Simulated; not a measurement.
A self-consistent single point of KTaO₃ (Pmm2, 5 atoms in the cell) with the unnamed code.

Level of theory: PBE (plane waves, PAW; the unnamed code).

The change in words: 1 x 1 x 1 supercell, one O atom moved by 0.02 angstrom along z. Reference geometry:
```
CELL_PARAMETERS angstrom
      4.00995     0.00000     0.00000
      0.00000     4.00995     0.00000
      0.00000     0.00000     4.00995
ATOMIC_POSITIONS crystal
  K  0.00000 0.00000 0.00000
  Ta 0.50000 0.50000 0.50000
  O  0.50000 0.00000 0.50000
  O  0.00000 0.50000 0.50000
  O  0.50000 0.50000 0.00000
```

Reference input (self-consistent single point, DFT, PBE, plane waves, default PAW files): basis.ecutwfc = 420 eV; kpoints.mp_grid.grid = 6 6 6; hamiltonian.xc = pbe; hamiltonian.pseudopotentials = {kind: paw} (the program's default PAW files); scf.occupations.method = fermi_dirac; scf.occupations.width = 0.02 eV. This run's input differs from it in these lines:

```diff
@@ -9,3 +9,3 @@
     - { symbol: Ta, position_ang: [2.004975, 2.004975, 2.004975] }
-    - { symbol: O, position_ang: [2.004975, 0.000000, 2.004975] }
+    - { symbol: O, position_ang: [2.004975, 0.000000, 2.024977] }
     - { symbol: O, position_ang: [0.000000, 2.004975, 2.004975] }
```

Log, with long lists cut:

```
SCF iter   1: F=—  HF=-13178.221438 eV  |F-HF|=—  |Δ(HF+E_count)|=         —  Δρ=1.01e-3  dr2=2.12e-4  ethr=1.77e-3  ⟨swp⟩=6.8  Hψ=8065  notcnv=0
all-band conjugate gradients solve this SCF's bands
preconditioner: auto → Resta (q_TF=auto, 2.520 Å⁻¹)
SCF iter   2: F=—  HF=-13178.221924 eV  |F-HF|=—  |Δ(HF+E_count)|=   4.86e-4  Δρ=5.18e-4  dr2=5.25e-5  ethr=5.29e-7  ⟨swp⟩=2.0  Hψ=3507  notcnv=0  defer=21
SCF iter   3: F=—  HF=-13178.223229 eV  |F-HF|=—  |Δ(HF+E_count)|=   1.31e-3  Δρ=2.54e-4  dr2=1.18e-5  ethr=1.31e-7  ⟨swp⟩=2.2  Hψ=2397  notcnv=0  defer=21
SCF iter   4: F=—  HF=-13178.223281 eV  |F-HF|=—  |Δ(HF+E_count)|=   5.22e-5  Δρ=3.10e-5  dr2=6.18e-7  ethr=2.95e-8  ⟨swp⟩=2.5  Hψ=2947  notcnv=0  defer=21
SCF iter   5: F=—  HF=-13178.223282 eV  |F-HF|=—  |Δ(HF+E_count)|=   3.71e-7  Δρ=1.27e-5  dr2=1.09e-7  ethr=1.54e-9  ⟨swp⟩=2.1  Hψ=2422  notcnv=0  defer=21
SCF iter   6: F=-13178.223282 eV  HF=-13178.223282 eV  |F-HF|=2.35e-8  |Δ(HF+E_count)|=   4.47e-9  Δρ=7.25e-6  dr2=2.87e-8  ethr=2.50e-10  ⟨swp⟩=7.3  Hψ=6223  notcnv=0
SCF 1 converged in 6 iterations: F = -13178.223282 eV  dr2 = 2.87e-8
Free energy (F): -13178.223282 eV
Internal energy: -13178.223282 eV  (E = F + TS)
E sigma→0 (E₀):  -13178.223282 eV
Fermi energy:    9.668058 eV
--- Forces (eV/Å), atoms counted from 1 ---
  atom   1  K      0.00000000     0.00000000     0.00968314
  atom   2  Ta     0.00000000     0.00000000    -0.00412877
  atom   3  O      0.00000000     0.00000000    -0.09495481
  atom   4  O      0.00000000     0.00000000    -0.01527446
  atom   5  O      0.00000000     0.00000000     0.10467697
--- Stress (GPa, compression-positive) ---
        2.084533       0.000000       0.000000
        0.000000       2.066187       0.000000
        0.000000       0.000000       2.083260
  P = ⅓ Tr σ = 2.0780 GPa (20.780 kbar)
  The stress holds the Pulay correction. Without it, at fixed plane waves, as pw.x and ABINIT print it: P = 1.5308 GPa
```

The run converged in 6 iterations. Against the reference run the free energy is nearly the same (within 1 meV/atom), the pressure stays at 2.08 GPa, the largest force goes from 0.000 to 0.105 eV/Å and the gap on the mesh moves little (2.186 to 2.185 eV).

The starting cell has typed, rounded lattice constants, without a prior relaxation at this level. Its lattice was rescaled by up to half a per cent. For this run, on top of that: 1 x 1 x 1 supercell, one O atom moved by 0.02 angstrom along z. Spin-orbit coupling is off. The unnamed code's pressure includes its estimate of the finite-basis (Pulay) stress. Without the estimate this run gives 1.53 GPa.

Keys are those of the unnamed code.
